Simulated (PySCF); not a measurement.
Gas-phase reaction: 2 InH + 2 O → In2O + H2O

Energies from PySCF (xtb for GFN2), thermal terms from the rigid-rotor harmonic-oscillator model, ideal gas at 1 bar. † marks an energy on the PBE0/def2-TZVP geometry and frequencies; other levels use their own. CCSD(T) freezes the core. Open shells (unrestricted): O (multiplicity 3); the rest are closed-shell singlets. GFN2 has no spin-polarisation term. Spin-orbit splitting is ignored; it lowers the true energy and changes the entropy of O. In: scalar-relativistic def2 core potential, no spin-orbit coupling. InH: computed as isolated molecules; such fragments, hydroxides, amides, oligomers or adducts are transient or little studied in the gas. CCSD(T) isn't extrapolated to the basis-set limit.

CCSD(T)/def2-SVP† gives ΔH°(298 K) = -1060 kJ.

Question: What do PBE0/def2-SVP†, GFN2-xTB, HF/def2-TZVP† give?

Answer: PBE0/def2-SVP†: -1116 kJ; GFN2-xTB: -1816 kJ; HF/def2-TZVP†: -677 kJ. For scale, ΔH°(298 K) is -1060 kJ at this level, -1156 kJ at ωB97M-V/def2-TZVP†, and runs from -1816 to -677 kJ over the 18 levels computed.
